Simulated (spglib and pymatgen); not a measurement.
Space group Cmcm (No. 63); a = 5.4782 Å, b = 5.4815 Å, c = 7.6976 Å, α = β = γ = 90.00°

```
atom  site  symmetry       x       y       z
----  ----  --------  ------  ------  ------
W       4c       m2m  0.0000  0.5259  0.2500
O       4b     2/m..  0.0000  0.5000  0.0000
O       8g       ..m  0.2493  0.2564  0.2500
```

Problem. Do the factor-group analysis of the Γ-point phonons.

Solution. Point group mmm, 8 atoms in the primitive cell, 24 modes. Γ = 3Ag + 3B1g + B2g + 2B3g + 2Au + 4B1u + 5B2u + 4B3u. Acoustic: B1u + B2u + B3u. IR active: 3B1u + 4B2u + 3B3u. Raman active: 3Ag + 3B1g + B2g + 2B3g. Silent: 2Au. (Labels as in phonopy's character tables, standard setting.)

Problem. State what symmetry allows for the dielectric, piezoelectric and elastic tensors.

Solution. 
```
Item                                                                                   Result
------------------------  -------------------------------------------------------------------
Point group                                                                               mmm
Centre of inversion                                                                       yes
Chiral (Sohncke) group                                                                     no
Spontaneous polarisation                                                            forbidden
Dielectric tensor                                       3 independent; non-zero ε11, ε22, ε33
Piezoelectric tensor                                                                 all zero
Elastic tensor            9 independent; non-zero C11, C12, C13, C22, C23, C33, C44, C55, C66
```

(Cartesian frame: a along x, b in the xy plane; Voigt indices.)

The structure is the DFT-relaxed one (GGA, GGA+U or r2SCAN) of Materials Project entry mp-2383052. By spglib and pymatgen, symprec 0.01 Å.
